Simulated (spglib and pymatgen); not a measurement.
SrCu9Sn4: a form to analyse

```cif
data_Cu36Sn16Sr4
_chemical_formula_sum 'Sr4 Cu36 Sn16'
_space_group_name_H-M_alt 'I4/mcm'
_space_group_IT_number 140
_space_group_name_Hall '-I 4 2c'
_cell_length_a 8.69584
_cell_length_b 8.69584
_cell_length_c 12.58463
_cell_angle_alpha 90.000
_cell_angle_beta 90.000
_cell_angle_gamma 90.000
loop_
_atom_site_label
_atom_site_type_symbol
_atom_site_symmetry_multiplicity
_atom_site_Wyckoff_symbol
_atom_site_fract_x
_atom_site_fract_y
_atom_site_fract_z
_atom_site_occupancy
Sr1 Sr 4 a 0.00000 0.00000 0.25000 1
Cu1 Cu 16 l 0.39109 0.10891 0.17454 1
Cu2 Cu 16 k 0.20274 0.05614 0.00000 1
Cu3 Cu 4 d 0.00000 0.50000 0.00000 1
Sn1 Sn 16 l 0.18444 0.31556 0.12512 1
```

Task: Compute the powder pattern for neutron radiation (λ = 1.5401 Å).

Result: Simulated powder pattern, neutron, λ = 1.5401 Å (kinematic, ideal powder, no thermal factors, coherent scattering alone; the 30 strongest lines at most, above 1 %, up to 2θ = 90°):

| 2θ (°) | d (Å) | I/Imax (%) | hkl |
|---|---|---|---|
| 14.39 | 6.149 | 22 | (110) |
| 31.92 | 2.801 | 14 | (114) |
| 32.37 | 2.762 | 16 | (222) |
| 35.17 | 2.549 | 30 | (204) |
| 35.59 | 2.520 | 65 | (312) |
| 42.75 | 2.113 | 52 | (215) |
| 43.08 | 2.097 | 24 | (006) |
| 43.22 | 2.091 | 100 | (323) |
| 43.46 | 2.080 | 76 | (411) |
| 43.67 | 2.070 | 25 | (314) |
| 44.02 | 2.055 | 16 | (402) |
| 44.14 | 2.050 | 21 | (330) |
| 45.65 | 1.985 | 13 | (116) |
| 51.01 | 1.789 | 22 | (404) |
| 60.12 | 1.537 | 13 | (440) |
| 63.38 | 1.466 | 15 | (336) |
| 68.50 | 1.368 | 33 | (417) |
| 69.37 | 1.353 | 26 | (613) |
| 73.17 | 1.292 | 16 | (543) |
| 73.34 | 1.289 | 18 | (631) |
| 74.35 | 1.274 | 21 | (408) |
| 75.35 | 1.260 | 31 | (624) |
| 77.54 | 1.230 | 18 | (550)+(710) |
| 79.07 | 1.210 | 23 | (329) |
| 79.29 | 1.207 | 18 | (712)+(552) |
| 80.72 | 1.189 | 14 | (721) |
| 82.71 | 1.165 | 16 | (419) |
| 83.86 | 1.152 | 32 | (635) |
| 84.18 | 1.149 | 33 | (723) |
| 89.11 | 1.098 | 23 | (2 1 11) |

Structure: Materials Project mp-1192662, relaxed with DFT. (spglib and pymatgen; tolerance 0.01 Å.)
